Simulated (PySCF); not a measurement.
Gas-phase reaction: 4 Al + 2 CH4 + NH3 → Al(CH3)2NH2 + 3 AlH

Method: PySCF energies plus ideal-gas RRHO corrections (1 bar). † marks an energy on the PBE0/def2-TZVP geometry and frequencies; other levels use their own. MP2 and CCSD(T) freeze the core. 6-31G* has spherical d functions here. Open shells (unrestricted): Al (multiplicity 2, electronic degeneracy 6); the rest are closed-shell singlets. Spin-orbit splitting is ignored; it lowers the true energy and changes the entropy of Al. B3LYP is the form with VWN-RPA correlation. Methyl groups turn as free rotors in Al(CH3)2NH2. Al(CH3)2NH2: computed as isolated molecules; such fragments, hydroxides, amides, oligomers or adducts are transient or little studied in the gas. MP2 isn't extrapolated to the basis-set limit; its ΔH°(298 K) is -488.7 kJ in def2-SVP and -516.7 kJ in def2-TZVPP. CCSD(T) isn't extrapolated to the basis-set limit. The harmonic model lacks anharmonicity and excited electronic states, which grow with temperature; levels with a mode under 35 cm⁻¹ are left out.

ΔH° and ΔS° at 298 K: B3LYP/6-31G* -460 kJ, -316 J/K; CCSD(T)/def2-SVP† -480 kJ, -316 J/K; MP2/def2-TZVPP† -517 kJ, -316 J/K; PBE/def2-SVP -505 kJ, -314 J/K; PBE0/def2-SVP† -498 kJ, -316 J/K; PBE0/def2-TZVP -484 kJ, -316 J/K.

**Question.** With the heat capacities included, give log10 K (1 bar) at 600, 800, 1200, 1400, 1800 K from B3LYP/6-31G*, CCSD(T)/def2-SVP†, MP2/def2-TZVPP†, PBE/def2-SVP, PBE0/def2-SVP†, PBE0/def2-TZVP.

**Answer.** 
```json
[
 {"T (K)": "600", "B3LYP/6-31G*": "23.7", "CCSD(T)/def2-SVP†": "25.5", "MP2/def2-TZVPP†": "28.7", "PBE/def2-SVP": "27.8", "PBE0/def2-SVP†": "27.0", "PBE0/def2-TZVP": "25.8"},
 {"T (K)": "800", "B3LYP/6-31G*": "13.9", "CCSD(T)/def2-SVP†": "15.2", "MP2/def2-TZVPP†": "17.6", "PBE/def2-SVP": "17.0", "PBE0/def2-SVP†": "16.4", "PBE0/def2-TZVP": "15.5"},
 {"T (K)": "1200", "B3LYP/6-31G*": "4.2", "CCSD(T)/def2-SVP†": "5.1", "MP2/def2-TZVPP†": "6.7", "PBE/def2-SVP": "6.3", "PBE0/def2-SVP†": "5.9", "PBE0/def2-TZVP": "5.3"},
 {"T (K)": "1400", "B3LYP/6-31G*": "1.5", "CCSD(T)/def2-SVP†": "2.3", "MP2/def2-TZVPP†": "3.6", "PBE/def2-SVP": "3.3", "PBE0/def2-SVP†": "2.9", "PBE0/def2-TZVP": "2.4"},
 {"T (K)": "1800", "B3LYP/6-31G*": "-2.0", "CCSD(T)/def2-SVP†": "-1.5", "MP2/def2-TZVPP†": "-0.4", "PBE/def2-SVP": "-0.6", "PBE0/def2-SVP†": "-0.9", "PBE0/def2-TZVP": "-1.3"}
]
```
